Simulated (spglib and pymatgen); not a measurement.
Space group Pbam (No. 55); a = 12.184 Å, b = 14.331 Å, c = 4.594 Å, α = 90.00°, β = 90.00°, γ = 90.00°

| atom | site | symmetry | x | y | z |
|---|---|---|---|---|---|
| Ca | 4g | ..m | 0.3224 | 0.0139 | 0.0000 |
| Ca | 4g | ..m | 0.0908 | 0.2480 | 0.0000 |
| Ca | 2a | ..2/m | 0.0000 | 0.0000 | 0.0000 |
| In | 4h | ..m | 0.3365 | 0.2133 | 0.5000 |
| Sb | 4h | ..m | 0.0364 | 0.4045 | 0.5000 |
| Sb | 4h | ..m | 0.1508 | 0.0935 | 0.5000 |
| Sb | 4g | ..m | 0.3381 | 0.3288 | 0.0000 |

### Question
Compute the powder pattern for Fe Kα radiation (λ = 1.93735 Å).

### Answer
Simulated powder pattern, Fe Kα, λ = 1.93735 Å (kinematic, ideal powder, no thermal factors, no anomalous dispersion; the 30 strongest lines at most, above 1 %, up to 2θ = 90°):

```json
[
 {"2θ (°)": "19.90", "d (Å)": "5.606", "I/Imax (%)": "14", "hkl": "(210)"},
 {"2θ (°)": "24.09", "d (Å)": "4.641", "I/Imax (%)": "13", "hkl": "(220)"},
 {"2θ (°)": "24.34", "d (Å)": "4.594", "I/Imax (%)": "17", "hkl": "(001)"},
 {"2θ (°)": "27.21", "d (Å)": "4.117", "I/Imax (%)": "23", "hkl": "(111)"},
 {"2θ (°)": "28.71", "d (Å)": "3.907", "I/Imax (%)": "27", "hkl": "(310)"},
 {"2θ (°)": "29.87", "d (Å)": "3.759", "I/Imax (%)": "52", "hkl": "(230)"},
 {"2θ (°)": "30.47", "d (Å)": "3.686", "I/Imax (%)": "84", "hkl": "(121)"},
 {"2θ (°)": "35.29", "d (Å)": "3.195", "I/Imax (%)": "21", "hkl": "(131)"},
 {"2θ (°)": "36.49", "d (Å)": "3.094", "I/Imax (%)": "17", "hkl": "(330)"},
 {"2θ (°)": "37.95", "d (Å)": "2.979", "I/Imax (%)": "35", "hkl": "(410)"},
 {"2θ (°)": "37.99", "d (Å)": "2.976", "I/Imax (%)": "31", "hkl": "(311)"},
 {"2θ (°)": "38.90", "d (Å)": "2.909", "I/Imax (%)": "100", "hkl": "(231)"},
 {"2θ (°)": "40.10", "d (Å)": "2.825", "I/Imax (%)": "15", "hkl": "(041)"},
 {"2θ (°)": "41.22", "d (Å)": "2.752", "I/Imax (%)": "19", "hkl": "(141)"},
 {"2θ (°)": "44.35", "d (Å)": "2.566", "I/Imax (%)": "39", "hkl": "(331)"},
 {"2θ (°)": "44.41", "d (Å)": "2.563", "I/Imax (%)": "13", "hkl": "(241)"},
 {"2θ (°)": "48.87", "d (Å)": "2.342", "I/Imax (%)": "29", "hkl": "(350)"},
 {"2θ (°)": "49.88", "d (Å)": "2.297", "I/Imax (%)": "53", "hkl": "(002)"},
 {"2θ (°)": "54.40", "d (Å)": "2.119", "I/Imax (%)": "35", "hkl": "(061)"},
 {"2θ (°)": "55.33", "d (Å)": "2.086", "I/Imax (%)": "50", "hkl": "(351)"},
 {"2θ (°)": "56.05", "d (Å)": "2.062", "I/Imax (%)": "55", "hkl": "(521)"},
 {"2θ (°)": "56.98", "d (Å)": "2.031", "I/Imax (%)": "15", "hkl": "(600)"},
 {"2θ (°)": "59.23", "d (Å)": "1.960", "I/Imax (%)": "16", "hkl": "(232)"},
 {"2θ (°)": "59.89", "d (Å)": "1.941", "I/Imax (%)": "17", "hkl": "(270)"},
 {"2θ (°)": "64.35", "d (Å)": "1.819", "I/Imax (%)": "15", "hkl": "(412)"},
 {"2θ (°)": "72.42", "d (Å)": "1.640", "I/Imax (%)": "18", "hkl": "(352)"},
 {"2θ (°)": "79.09", "d (Å)": "1.521", "I/Imax (%)": "12", "hkl": "(602)"},
 {"2θ (°)": "81.60", "d (Å)": "1.482", "I/Imax (%)": "16", "hkl": "(272)+(390)"},
 {"2θ (°)": "82.70", "d (Å)": "1.466", "I/Imax (%)": "18", "hkl": "(661)"},
 {"2θ (°)": "84.31", "d (Å)": "1.443", "I/Imax (%)": "12", "hkl": "(580)"}
]
```

Coordinates from mp-649479 of the Materials Project (computed, not measured). Worked out with spglib and pymatgen to 0.01 Å.
